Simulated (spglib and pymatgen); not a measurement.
Simulated powder pattern, Fe Kα, λ = 1.93735 Å (kinematic, ideal powder, no thermal factors, no anomalous dispersion; the 14 strongest lines at most, above 1 %, up to 2θ = 90°):

| 2θ (°) | I/Imax (%) |
|---|---|
| 15.34 | 38 |
| 15.38 | 21 |
| 16.59 | 66 |
| 18.66 | 31 |
| 20.14 | 36 |
| 23.32 | 100 |
| 30.96 | 16 |
| 31.04 | 26 |
| 31.74 | 22 |
| 32.62 | 28 |
| 32.68 | 33 |
| 35.06 | 44 |
| 36.79 | 36 |
| 43.44 | 30 |

### Question
To which candidate does the pattern belong?
(A) Tl2NiP4H8O16, P-1 (No. 2), a = 7.0632 Å, b = 7.4544 Å, c = 7.7232 Å, α = 82.25°, β = 73.08°, γ = 86.66°
(B) FeP3H5NO10, C2/c (No. 15), a = 12.2137 Å, b = 8.5509 Å, c = 9.4656 Å, α = γ = 90.00°, β = 112.30°
(C) CoP4H16(NO8)2, P-1 (No. 2), a = 7.0503 Å, b = 7.1772 Å, c = 7.7054 Å, α = 79.95°, β = 69.26°, γ = 88.74°
(D) NiP4H16(NO8)2, P-1 (No. 2), a = 7.0910 Å, b = 7.3198 Å, c = 7.7441 Å, α = 81.68°, β = 71.28°, γ = 88.43°

### Answer
D, NiP4H16(NO8)2, P-1 (No. 2), a = 7.0910 Å, b = 7.3198 Å, c = 7.7441 Å, α = 81.68°, β = 71.28°, γ = 88.43°

Other candidates: CoP4H16(NO8)2, DFT-relaxed, Materials Project mp-24300; Tl2NiP4H8O16, DFT-relaxed, Materials Project mp-1203479; FeP3H5NO10, DFT-relaxed, Materials Project mp-696483.

The structure is the DFT-relaxed one (GGA, GGA+U or r2SCAN) of Materials Project entry mp-758839. Worked out with spglib and pymatgen to 0.01 Å.
